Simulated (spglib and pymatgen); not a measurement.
Dy$_{3}$Ga$_{9}$Pt$_{2}$ in Immm

Space group Immm (No. 71); a = 4.254 Å, b = 9.847 Å, c = 12.402 Å, α = β = γ = 90.00°

```
atom  site  symmetry       x       y       z
----  ----  --------  ------  ------  ------
Dy      2a       mmm  0.0000  0.0000  0.0000
Dy      4i       mm2  0.0000  0.0000  0.3083
Ga      2d       mmm  0.0000  0.5000  0.0000
Ga      8l       m..  0.0000  0.3706  0.3420
Ga      8l       m..  0.0000  0.2825  0.1370
Pt      4h       m2m  0.0000  0.1985  0.5000
```

Problem. What layers does a cut along (100) meet, and what is the surface unit cell?

Solution. Surface mesh 9.847 Å × 12.402 Å, angle 90.0°, area 122.13 Å². The stacking repeats (up to a lateral shift) every 2.127 Å. Layers (atoms within 0.1 Å grouped), per mesh:

```csv
layer,height (Å),atoms,gap to next (Å)
1,0.00,Dy3 Ga9 Pt2,2.13
```

The structure is the DFT-relaxed one (GGA, GGA+U or r2SCAN) of Materials Project entry mp-1104450. By spglib and pymatgen, symprec 0.01 Å.
